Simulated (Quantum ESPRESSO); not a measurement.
Field gradients of Cs3InI6 from PBE PAW (JTH datasets; density from pw.x of a modified build of Quantum ESPRESSO, gradients reconstructed from it by a script). The input of pw.x:

```
&CONTROL
  calculation = 'scf'
  prefix = 'x'
  pseudo_dir = './pseudo'
  outdir = './out'
  tprnfor = .true.
/
&SYSTEM
  ibrav = 0
  nat = 10
  ntyp = 3
  ecutwfc = 40
  ecutrho = 160
  occupations = 'fixed'
  nbnd = 45
/
&ELECTRONS
  conv_thr = 1e-11
/
ATOMIC_SPECIES
Cs 132.905 Cs.GGA_PBE-JTH.UPF
In 114.818 In.GGA_PBE-JTH.UPF
I 126.904 I.GGA_PBE-JTH.UPF
CELL_PARAMETERS angstrom
    0.000000000000     6.568050000000     6.568050000000
    6.568050000000     0.000000000000     6.568050000000
    6.568050000000     6.568050000000     0.000000000000
ATOMIC_POSITIONS crystal
Cs     0.750000000000     0.750000000000     0.750000000000
Cs     0.250000000000     0.250000000000     0.250000000000
Cs     0.500000000000     0.500000000000     0.500000000000
In     0.000000000000     0.000000000000     0.000000000000
I      0.775790000000     0.224210000000     0.224210000000
I      0.224210000000     0.775790000000     0.775790000000
I      0.224210000000     0.775790000000     0.224210000000
I      0.775790000000     0.224210000000     0.775790000000
I      0.224210000000     0.224210000000     0.775790000000
I      0.775790000000     0.775790000000     0.224210000000
K_POINTS automatic
3 3 3 0 0 0
```
The geometry is a computed Materials Project entry, not a measured one. It is Cs3InI6 in Fm-3m; whether this form has been observed was not checked. Stability against distortions was not tested.

Vzz is the sum of three terms, each taken along its main axis: the smooth valence density, the ions (nucleus and frozen core) with the augmentation charges of all other spheres, and the all-electron minus smooth density in the atom's own sphere. The split hangs on the datasets.  Cores are frozen. I had no test against all-electron runs. Spin–orbit coupling is left out, a limit on I.

```json
[
 {"site": "I (atoms 5, 6, 7, 8, 9, 10)", "smooth valence density": "-0.100", "ions and other spheres": "0.141", "own sphere": "…", "Vzz (a.u.)": "…"}
]
```

### Question
Some entries are withheld; supply them.

### Answer

- I (atoms 5, 6, 7, 8, 9, 10), own sphere: 3.970
- I (atoms 5, 6, 7, 8, 9, 10), Vzz (a.u.): 4.011
